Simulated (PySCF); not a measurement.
Isomers of CH7B2N. Gas-phase values, no solvent. One relaxed conformer stands for each flexible species; it need not be the lowest. Strings in code marks are SMILES.

Calculation: PySCF with PBE-D3(BJ)/def2-TZVP // B3LYP-D3(BJ)/def2-TZVP. All candidates: neutral, multiplicity 1. Excitations are Tamm–Dancoff values on a coarser integration grid. The basis has no diffuse functions, so Rydberg states are missing or too high.

```json
{
  "HOMO": "-7.55 eV",
  "T1 excitation (TDA)": "5.23 eV",
  "HOMO–LUMO gap": "5.55 eV"
}
```

**Question.** Say which member has these values.
A) `BN(B)C`
B) `BNBC` (B–N–B–C torsion 180°)
C) `BB(C)N`
D) `BBNC`

**Answer.** B, `BNBC` (B–N–B–C torsion 180°). The others give `BB(C)N`: -6.36 eV, 3.35 eV, 3.85 eV; `BN(B)C`: -7.51 eV, 4.79 eV, 5.20 eV; `BBNC`: -6.46 eV, 3.46 eV, 3.94 eV
